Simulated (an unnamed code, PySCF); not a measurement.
Reaction (SMILES): O[Si](O)(O)Br [bromo(trihydroxy)silane] → O[Si](O)Br + [OH] (HO) (the O-Si bond at the site shown breaks; other sites are not compared here)
Structures are relaxed separately at B3LYP-D3(BJ)/def2-TZVP in the unnamed code, one conformer each, not searched for the lowest. Frequencies are from the unnamed code or PySCF.

Quantity: bond dissociation energy (enthalpy at 298 K, with B3LYP-D3(BJ) rigid-rotor harmonic-oscillator terms), in kJ/mol. Valence correlation only, unless marked. UHF or UKS for open shells. No spin-orbit coupling. The frozen core is the preceding noble-gas configuration, with the filled d and f shells of earlier blocks. No relativistic terms. CBS marks a two-point X^-3 extrapolation of the correlation energy; Hartree-Fock from the larger set. The bracket is a focal-point correction in the basis named.

```json
[
 {"level": "revPBE/def2-TZVPD", "program": "unnamed code", "bond dissociation energy (kJ/mol)": "…"},
 {"level": "r2SCAN-D3(BJ)/def2-TZVPD", "program": "unnamed code + dftd3", "bond dissociation energy (kJ/mol)": "…"},
 {"level": "B3LYP/def2-TZVPD", "program": "unnamed code", "bond dissociation energy (kJ/mol)": "523.9"},
 {"level": "PBE0/def2-QZVPP", "program": "unnamed code", "bond dissociation energy (kJ/mol)": "…"},
 {"level": "HSE06-D4/def2-TZVPD", "program": "unnamed code + dftd4", "bond dissociation energy (kJ/mol)": "536.8"},
 {"level": "CAM-B3LYP/def2-TZVPD", "program": "unnamed code", "bond dissociation energy (kJ/mol)": "543.6"},
 {"level": "B2GP-PLYP-D3(BJ)/def2-TZVPD", "program": "unnamed code + dftd3", "bond dissociation energy (kJ/mol)": "552.9"},
 {"level": "B2GP-PLYP/def2-TZVPD", "program": "unnamed code", "bond dissociation energy (kJ/mol)": "550.6"},
 {"level": "B2PLYP-D4/def2-TZVPD", "program": "unnamed code + dftd4", "bond dissociation energy (kJ/mol)": "547.8"},
 {"level": "B2PLYP/def2-TZVPD", "program": "unnamed code", "bond dissociation energy (kJ/mol)": "543.6"},
 {"level": "SCS-MP2/def2-TZVPP", "program": "unnamed code", "bond dissociation energy (kJ/mol)": "572.9"},
 {"level": "CCSD/6-31G*", "program": "unnamed code", "bond dissociation energy (kJ/mol)": "518.6"},
 {"level": "RI-MP2/CBS(def2-TZVPP,def2-QZVPP)+[CCSD(T)-MP2]/def2-TZVPP", "program": "unnamed code", "bond dissociation energy (kJ/mol)": "569.9"}
]
```

Complete the blanks.


- revPBE/def2-TZVPD, bond dissociation energy (kJ/mol): 499.7
- r2SCAN-D3(BJ)/def2-TZVPD, bond dissociation energy (kJ/mol): 534.9
- PBE0/def2-QZVPP, bond dissociation energy (kJ/mol): 535.3
